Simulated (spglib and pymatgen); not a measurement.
An unreduced description of a crystal follows.

```xyz
24
Lattice="-5.7103 -5.7374 -5.3679 5.7103 -5.7374 0.0000 0.0000 0.0000 5.3679" Properties=species:S:1:pos:R:3 pbc="T T T"
Ga    -3.1691    -6.7179    -2.4740
Ga    -0.3140    -5.4878    -2.6678
Ga     2.5411    -4.2577     2.8939
Ga     0.8909    -8.3565    -2.8433
Ga    -1.5189    -2.6191     2.5246
Ga     5.3963    -5.4878     2.7001
O     -0.6875    -4.0374     1.5863
O      0.0594    -9.7748    -3.7817
O     -3.1691    -6.8613    -4.2927
O     -0.6875    -1.2008     1.5863
O      3.9915    -5.0070     3.8086
O      0.0594    -6.9382     1.5863
O      2.5411    -2.6191     3.8113
O     -1.4629    -2.6191    -1.0354
O      2.5411    -8.3565     1.7081
O     -4.6196    -5.9686    -1.5593
O     -1.7187    -5.9686    -1.5593
O      0.8349    -8.3565    -1.0354
O      1.0907    -5.0070    -1.5593
O      2.5411    -4.1142     1.0753
Pr     0.6819    -2.6191     0.0827
Pr    -1.3099    -8.3565     0.0827
Sr     2.5411    -6.5022    -0.0284
Sr    -3.1691    -4.4734    -0.0284
```

Task: Find the space group, the conventional cell and the occupied Wyckoff positions.

Result: Orthorhombic, point group mm2, Pearson symbol oS48; the primitive cell holds 24 atoms. Sites, in one of the equivalent choices of origin:

Space group Cmm2 (No. 35); a = 11.4205 Å, b = 11.4748 Å, c = 5.3679 Å, α = β = γ = 90.00°

```csv
atom,site,symmetry,x,y,z
Sr,4e,m..,0.0000,0.1616,0.5098
Pr,4d,.m.,0.3372,0.0000,0.4891
Ga,4e,m..,0.0000,0.3572,0.9654
Ga,4d,.m.,0.1445,0.0000,0.0342
Ga,4c,..2,0.2500,0.2500,0.0015
O,2a,mm2,0.0000,0.0000,0.1863
O,2b,mm2,0.0000,0.5000,0.7945
O,8f,1,0.1270,0.2919,0.7950
O,8f,1,0.2173,0.1236,0.2090
O,4e,m..,0.0000,0.3697,0.3042
O,4d,.m.,0.1494,0.0000,0.6974
```

Coordinates from mp-1218050 of the Materials Project (computed, not measured). By spglib and pymatgen, symprec 0.01 Å.
